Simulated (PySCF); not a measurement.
Gas-phase reaction: Si(CH3)4 + 2 OH = CH3SiH3 + 2 O + C3H8

Energies from PySCF, thermal terms from the rigid-rotor harmonic-oscillator model, ideal gas at 1 bar. † marks an energy on the PBE0/def2-TZVP geometry and frequencies. MP2 and CCSD(T) freeze the core. Open shells (unrestricted): OH (multiplicity 2, electronic degeneracy 4), O (multiplicity 3, electronic degeneracy 9); the rest are closed-shell singlets. Spin-orbit splitting is ignored; it lowers the true energy and changes the entropy of OH, O. B3LYP is the form with VWN-RPA correlation. MP2 isn't extrapolated to the basis-set limit; its ΔH°(298 K) is 428.4 kJ in def2-SVP and 506.4 kJ in def2-TZVPP. CCSD(T) isn't extrapolated to the basis-set limit. The harmonic model lacks anharmonicity and excited electronic states, which grow with temperature; levels with a mode under 35 cm⁻¹ are left out. Internal rotation in Si(CH3)4, CH3SiH3, C3H8 is treated as a harmonic vibration of one conformer, which makes the entropy rough.

ΔH° and ΔS° at 298 K: B3LYP/def2-TZVP† 475 kJ, 123 J/K; CCSD(T)/def2-SVP† 397 kJ, 123 J/K; MP2/def2-TZVPP† 506 kJ, 123 J/K.

With the heat capacities included, give log10 K (1 bar) at 800, 1400, 1600, 2000, 2500 K from B3LYP/def2-TZVP†, CCSD(T)/def2-SVP†, MP2/def2-TZVPP†.


```csv
T (K),B3LYP/def2-TZVP†,CCSD(T)/def2-SVP†,MP2/def2-TZVPP†
800,-25.0,-19.9,-27.1
1400,-12.0,-9.0,-13.1
1600,-9.8,-7.2,-10.8
2000,-6.7,-4.7,-7.5
2500,-4.3,-2.6,-4.9
```
